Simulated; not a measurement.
Bond stretch in B2, triplet.

- CASSCF(6,8)/cc-pVTZ

The active space was taken from AVAS on the full valence shells. The lowest solution found at each distance is kept, so the active orbitals can change their character along the curve. Natural occupation numbers of the active orbitals:

```csv
R / Å,occupations
1.21,1.98 1.52 0.99 0.99 0.46 0.03 0.03 0.01
1.32,1.97 1.57 0.98 0.98 0.41 0.04 0.04 0.01
1.40,1.97 1.60 0.98 0.98 0.38 0.04 0.04 0.01
1.47,1.97 1.63 0.97 0.97 0.35 0.05 0.05 0.01
1.51,1.97 1.64 0.97 0.97 0.33 0.05 0.05 0.02
1.60,1.96 1.67 0.97 0.97 0.30 0.06 0.06 0.02
1.65,1.96 1.68 0.97 0.97 0.28 0.06 0.06 0.02
1.70,1.96 1.70 0.96 0.96 0.27 0.06 0.06 0.02
1.74,1.96 1.70 0.96 0.96 0.26 0.07 0.07 0.02
1.82,1.95 1.72 0.96 0.96 0.24 0.07 0.07 0.03
```

The scan ran from 1.21 to 5.68 Å; beyond the distances shown full CI changes its symmetry label.
